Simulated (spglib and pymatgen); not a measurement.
```cif
data_Au3Ce3In3
_chemical_formula_sum 'Ce3 In3 Au3'
_space_group_name_H-M_alt 'P-62m'
_space_group_IT_number 189
_space_group_name_Hall 'P -6 -2'
_cell_length_a 7.77033
_cell_length_b 7.77033
_cell_length_c 4.26684
_cell_angle_alpha 90.000
_cell_angle_beta 90.000
_cell_angle_gamma 120.000
loop_
_atom_site_label
_atom_site_type_symbol
_atom_site_symmetry_multiplicity
_atom_site_Wyckoff_symbol
_atom_site_fract_x
_atom_site_fract_y
_atom_site_fract_z
_atom_site_occupancy
Ce1 Ce 3 f 0.00000 0.58513 0.00000 1
In1 In 3 g 0.75237 0.75237 0.50000 1
Au1 Au 2 d 0.33333 0.66667 0.50000 1
Au2 Au 1 a 0.00000 0.00000 0.00000 1
```

**Question.** Decompose the zone-centre vibrations into irreducible representations and say which are IR or Raman active.

**Answer.** Point group -6m2, 9 atoms in the primitive cell, 27 modes. Γ = 2A1' + 2A2' + 7E' + A1'' + 4A2'' + 2E''. Acoustic: E' + A2''. IR active: 6E' + 3A2''. Raman active: 2A1' + 6E' + 2E''. Silent: 2A2' + A1''. (Labels as in phonopy's character tables, standard setting.)

Coordinates from mp-19718 of the Materials Project (computed, not measured). Worked out with spglib and pymatgen to 0.01 Å.
